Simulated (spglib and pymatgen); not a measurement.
Space group Fm-3m (No. 225); a = b = c = 9.2224 Å, α = β = γ = 90.00°

| atom | site | symmetry | x | y | z |
|---|---|---|---|---|---|
| Rb | 8c | -43m | 0.2500 | 0.2500 | 0.2500 |
| Na | 4b | m-3m | 0.5000 | 0.5000 | 0.5000 |
| Ce | 4a | m-3m | 0.0000 | 0.0000 | 0.0000 |
| F | 24e | 4m.m | 0.0000 | 0.0000 | 0.2485 |

How many optical modes are there at Γ, of which symmetry, and which show in IR and Raman spectra?

Point group m-3m, 10 atoms in the primitive cell, 30 modes. Γ = A1g + Eg + T1g + 2T2g + 5T1u + T2u. Acoustic: T1u. IR active: 4T1u. Raman active: A1g + Eg + 2T2g. Silent: T1g + T2u. (Labels as in phonopy's character tables, standard setting.)

The structure is the DFT-relaxed one (GGA, GGA+U or r2SCAN) of Materials Project entry mp-1110664. Worked out with spglib and pymatgen to 0.01 Å.
